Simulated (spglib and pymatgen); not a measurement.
```yaml
crystal:
  lattice:
    - [5.63696, 0.00000, 0.00000]
    - [-2.81848, 4.88175, 0.00000]
    - [0.00000, 0.00000, 3.95265]
  atoms:
    - { symbol: La, position: [0.00000, 0.00000, 0.00000] }
    - { symbol: Al, position: [0.33333, 0.66667, 0.00000] }
    - { symbol: Al, position: [0.66667, 0.33333, 0.00000] }
    - { symbol: Pt, position: [0.50000, 0.00000, 0.50000] }
    - { symbol: Pt, position: [0.50000, 0.50000, 0.50000] }
    - { symbol: Pt, position: [0.00000, 0.50000, 0.50000] }
```

### Question
Give it as an XYZ file.

### Answer

```xyz
6
Lattice="5.6370 0.0000 0.0000 -2.8185 4.8818 0.0000 0.0000 0.0000 3.9527" Properties=species:S:1:pos:R:3 pbc="T T T"
La     0.0000     0.0000     0.0000
Al     0.0000     3.2545     0.0000
Al     2.8185     1.6273     0.0000
Pt     2.8185     0.0000     1.9763
Pt     1.4092     2.4409     1.9763
Pt    -1.4092     2.4409     1.9763
```

Structure: Materials Project mp-1222903, relaxed with DFT. Worked out with spglib and pymatgen to 0.01 Å.
